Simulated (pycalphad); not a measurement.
An equivalent pycalphad script:

```python
from pycalphad import Database, equilibrium, calculate, variables as v
import numpy as np
db = Database('COST507.tdb')
comps = ['TI', 'NB', 'VA']
phases = ['BCC_A2', 'HCP_A3', 'LIQUID']
eq = equilibrium(db, comps, phases, {v.X('NB'): 0.488, v.T: np.arange(3000, 499, -100), v.P: 101325, v.N: 1}, output=['HM', 'SM'])
```

Computed with pycalphad from the COST 507 light-alloy database (1999), at 1 atm. These are 1990s assessments: newer ones move some temperatures and phases. Amounts are mole fractions of atoms. Diffusion is slow at the low end, where real alloys seldom reach equilibrium.

Results at three of the temperatures:

```
T = 1900.00 K, P = 101325 Pa, N = 1 mol of atoms
G = -125675 J/mol, H = 53709 J/mol, S = 94.41 J/(mol K)  (SER reference)
chemical potentials (J/mol): Ti -123790, Nb -127653
phase             fraction      x(Ti)      x(Nb)
BCC_A2              1.0000     0.5120     0.4880
```

```
T = 1500.00 K, P = 101325 Pa, N = 1 mol of atoms
G = -89442 J/mol, H = 40460 J/mol, S = 86.60 J/(mol K)  (SER reference)
chemical potentials (J/mol): Ti -87191, Nb -91804
phase             fraction      x(Ti)      x(Nb)
BCC_A2              1.0000     0.5120     0.4880
```

```
T = 900.00 K, P = 101325 Pa, N = 1 mol of atoms
G = -41658 J/mol, H = 22863 J/mol, S = 71.69 J/(mol K)  (SER reference)
chemical potentials (J/mol): Ti -38993, Nb -44454
phase             fraction      x(Ti)      x(Nb)
BCC_A2              1.0000     0.5120     0.4880
```

Changes of the phase set, refined by bisection:

| T (°C) | phases above | phases below |
|---|---|---|
| 2037.3 | liquid | bcc + liquid |
| 1923.5 | bcc + liquid | bcc |
| 581.9 | bcc | bcc + hcp |

BCC_A2 is bcc.
